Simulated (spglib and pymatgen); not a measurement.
K₂RbLuV₂O₈ structure problem

Here is the system:

```
CELL_PARAMETERS angstrom
      5.96356     0.00000     0.00000
     -2.98178     5.16459     0.00000
      0.00000     0.00000     7.76894
ATOMIC_POSITIONS crystal
  K  0.33333 0.66667 0.70148
  K  0.66667 0.33333 0.29852
  Rb 0.00000 0.00000 0.00000
  Lu 0.00000 0.00000 0.50000
  V  0.33333 0.66667 0.25437
  V  0.66667 0.33333 0.74563
  O  0.33333 0.66667 0.03763
  O  0.66667 0.33333 0.96237
  O  0.17232 0.82768 0.33162
  O  0.82768 0.17232 0.66838
  O  0.17232 0.34464 0.33162
  O  0.82768 0.65536 0.66838
  O  0.65536 0.82768 0.33162
  O  0.34464 0.17232 0.66838
```

**Question.** Reduce this cell to its standard setting and name the space group.

**Answer.** Trigonal, point group -3m, Pearson symbol hP14; the primitive cell holds 14 atoms. Sites, in one of the equivalent choices of origin:

Space group P-3m1 (No. 164); a = b = 5.9636 Å, c = 7.7689 Å, α = β = 90.00°, γ = 120.00°

```json
[
 {"atom": "K", "site": "2d", "symmetry": "3m.", "x": "0.6667", "y": "0.3333", "z": "0.2985"},
 {"atom": "Rb", "site": "1a", "symmetry": "-3m.", "x": "0.0000", "y": "0.0000", "z": "0.0000"},
 {"atom": "Lu", "site": "1b", "symmetry": "-3m.", "x": "0.0000", "y": "0.0000", "z": "0.5000"},
 {"atom": "V", "site": "2d", "symmetry": "3m.", "x": "0.3333", "y": "0.6667", "z": "0.2544"},
 {"atom": "O", "site": "2d", "symmetry": "3m.", "x": "0.3333", "y": "0.6667", "z": "0.0376"},
 {"atom": "O", "site": "6i", "symmetry": ".m.", "x": "0.1723", "y": "0.3446", "z": "0.3316"}
]
```

The structure is the DFT-relaxed one (GGA, GGA+U or r2SCAN) of Materials Project entry mp-1211699. Worked out with spglib and pymatgen to 0.01 Å.
